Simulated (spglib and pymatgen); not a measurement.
```cif
data_S12Sn4Tl8
_chemical_formula_sum 'Tl8 Sn4 S12'
_space_group_name_H-M_alt 'C2/m'
_space_group_IT_number 12
_space_group_name_Hall '-C 2y'
_cell_length_a 23.62419
_cell_length_b 3.91531
_cell_length_c 7.52817
_cell_angle_alpha 90.000
_cell_angle_beta 93.424
_cell_angle_gamma 90.000
loop_
_space_group_symop_operation_xyz
  'x, y, z'
  '-x, -y, -z'
  '-x, y, -z'
  'x, -y, z'
  'x+1/2, y+1/2, z'
  '-x+1/2, -y+1/2, -z'
  '-x+1/2, y+1/2, -z'
  'x+1/2, -y+1/2, z'
loop_
_atom_site_label
_atom_site_type_symbol
_atom_site_symmetry_multiplicity
_atom_site_Wyckoff_symbol
_atom_site_fract_x
_atom_site_fract_y
_atom_site_fract_z
_atom_site_occupancy
Tl1 Tl 4 i 0.33869 0.00000 0.21398 1
Tl2 Tl 4 i 0.00790 0.50000 0.25261 1
Sn1 Sn 4 i 0.14825 0.00000 0.27940 1
S1 S 4 i 0.08721 0.00000 0.01404 1
S2 S 4 i 0.08965 0.00000 0.52723 1
S3 S 4 i 0.21367 0.50000 0.28560 1
```

### Question
Do the factor-group analysis of the Γ-point phonons.

### Answer
Point group 2/m, 12 atoms in the primitive cell, 36 modes. Γ = 12Ag + 6Bg + 6Au + 12Bu. Acoustic: Au + 2Bu. IR active: 5Au + 10Bu. Raman active: 12Ag + 6Bg. Silent: none. (Labels as in phonopy's character tables, standard setting.)

Structure: Materials Project mp-542623, relaxed with DFT. (spglib and pymatgen; tolerance 0.01 Å.)
